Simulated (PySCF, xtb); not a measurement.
AlF, SMILES [Al][F] (connectivity only; charge and spin as stated), neutral, multiplicity 1.

Harmonic wavenumbers (cm⁻¹) from GFN2-xTB run with xtb at its own minimum, in rising order: 766.

Question: What does PBE0-D3(BJ)/def2-TZVPD (PySCF) give at its own minimum? (Estimate from the structure and the level; the computed values follow.)

Answer: 781. Paired by order, the mean absolute difference is 15 cm⁻¹ and the zero-point energies are 1.1 and 1.1 kcal/mol.
